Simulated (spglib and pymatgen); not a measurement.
Space group P6/mmm (No. 191); a = 5.128 Å, b = 5.128 Å, c = 4.074 Å, α = 90.00°, β = 90.00°, γ = 120.00°

```tsv
atom	site	symmetry	x	y	z
La	1a	6/mmm	0.0000	0.0000	0.0000
Cu	3g	mmm	0.5000	0.5000	0.5000
Cu	2c	-6m2	0.3333	0.6667	0.0000
```

The cell is strained by +2 % along [010]; perpendicular directions and fractional coordinates are kept.

### Question
What space group results, and how do the sites split?

### Answer
Orthorhombic, point group mmm (order 8, from 24), Pearson symbol oS12. (No energy is implied.) Sites in one of the equivalent settings:

Space group Cmmm (No. 65); a = 5.231 Å, b = 8.883 Å, c = 4.074 Å, α = β = γ = 90.00°

```csv
atom,site,symmetry,x,y,z
La,2a,mmm,0.0000,0.0000,0.0000
Cu,2c,mmm,0.0000,0.5000,0.5000
Cu,4f,..2/m,0.2500,0.2500,0.5000
Cu,4i,m2m,0.0000,0.3333,0.0000
```

Coordinates from mp-2613 of the Materials Project (computed, not measured). Analysis: spglib and pymatgen, 0.01 Å.
